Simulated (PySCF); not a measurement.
Gas-phase reaction: 4 H₂Te + 2 C₂H₃ (vinyl) + C₄H₁₀ (isobutane) → 4 Te(CH₃)₂

Method: PySCF energies (xtb for GFN2) plus ideal-gas RRHO corrections (1 bar). † marks an energy on the PBE0/def2-TZVP geometry and frequencies; other levels use their own. Open shells (unrestricted): C₂H₃ (vinyl) (multiplicity 2); the rest are closed-shell singlets. GFN2 has no spin-polarisation term. B3LYP is the form with VWN-RPA correlation. Te: scalar-relativistic def2 core potential, no spin-orbit coupling.

```csv
level,"ΔH°(298 K), kJ"
B3LYP/def2-TZVP†,-566
BLYP/def2-TZVP†,___
GFN2-xTB,-501
PBE/def2-SVP,-580
r2SCAN/def2-TZVP†,___
LDA/def2-TZVP†,-695
ωB97M-V/def2-TZVP†,___
```

Question: What belongs in the gaps?

Answer: 
- BLYP/def2-TZVP†, ΔH°(298 K), kJ: -546
- r2SCAN/def2-TZVP†, ΔH°(298 K), kJ: -603
- ωB97M-V/def2-TZVP†, ΔH°(298 K), kJ: -626
